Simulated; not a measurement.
# Quick settings and what they miss: Rb3AlCl6 (P1, 10 atoms in the cell)

Self-consistent single point.

```xyz
10
Lattice="0.0000 5.4458 5.4458 5.4458 0.0000 5.4458 5.4458 5.4458 0.0000" Properties=species:S:1:pos:R:3 pbc="T T T"
Rb     8.2876     8.1781     8.1356
Rb     2.6711     2.6703     2.7230
Rb     5.5561     5.3413     5.4032
Al    -0.0542    -0.0296    -0.0098
Cl     2.3895     5.5317     5.4740
Cl     8.4344     5.5419     5.5078
Cl     5.3832     2.3332     5.4759
Cl     5.3150     8.6788     5.4039
Cl     5.5706     5.4390     2.4057
Cl     5.4589     5.3276     8.4932
```

Level of theory: LDA (PW92), default PAW files made with PBE (plane waves).

Base settings: basis.ecutwfc = 30.9 Ry; kpoints.mp_grid.grid = 3 3 3; hamiltonian.xc = lda; hamiltonian.pseudopotentials = {kind: paw} (the program's default PAW files); scf.occupations.method = gaussian; scf.occupations.width = 0.0015 Ry.

Tight run (finer mesh or higher cutoff; not a proven limit): basis.ecutwfc: 30.9 Ry → 43.4 Ry; kpoints.mp_grid.grid: 3 3 3 → 5 5 5; scf.convergence.dr2_threshold: default (1e-07 eV) → 1e-09 eV. It gave top of the valence band (on the code's own zero) 1.10 eV; gap on the k-point mesh 3.94 eV; pressure -2.45 GPa; largest force (vector length) 0.948 eV/Å.

Quick runs, as changes from the base:
- A: the base itself
- B: basis.ecutwfc: 30.9 Ry → 18.4 Ry; kpoints.mp_grid.grid: 3 3 3 → 1 1 1
- C: basis.ecutwfc: 30.9 Ry → 18.4 Ry
- D: basis.ecutwfc: 30.9 Ry → 15.4 Ry; kpoints.mp_grid.grid: 3 3 3 → 4 4 4
- E: basis.ecutwfc: 30.9 Ry → 15.4 Ry; kpoints.mp_grid.grid: 3 3 3 → 2 2 2; scf.occupations.method: gaussian → methfessel_paxton; scf.occupations.width: 0.0015 Ry → 0.02 Ry; scf.convergence.dr2_threshold: default (1e-07 eV) → 0.0001 eV

Gaps are read on each run's own mesh, which may miss the band edges.

The count of work is k-points × plane waves × bands × iterations; it is no time. 

Pressures in the table are the program's without its Pulay estimate, at a fixed set of plane waves; the tight run's value above holds the estimate.

The starting cell comes from a database of computed structures (which also holds hypothetical and non-ambient phases and stackings), without a prior relaxation at this level. Its atoms were displaced at random from the sites of space group no. 225.

| run | energy less tight (meV/atom) | pressure less tight (GPa) | largest miss in a force vector (eV/Å) | gap on the mesh less tight (eV) | count of work / tight |
|---|---|---|---|---|---|
| A | 0.3 | 0.00 | 0.000 | 0.000 | 0.10 |
| B | 258.4 | 0.45 | 0.270 | -0.192 | 0.0034 |
| C | 63.9 | -1.66 | 0.046 | -0.008 | 0.048 |
| D | 234.7 | -5.08 | 0.100 | -0.034 | 0.094 |
| E | 229.6 | -4.93 | 0.092 | -0.039 | 0.015 |

Among the runs at the tight run's level, the energy misses run from 0.3 to 258.4 meV/atom.

Left out of this page: 1 run of the series outside the window shown, repeating another row's setting, or not comparable.

Keys are those of the program.
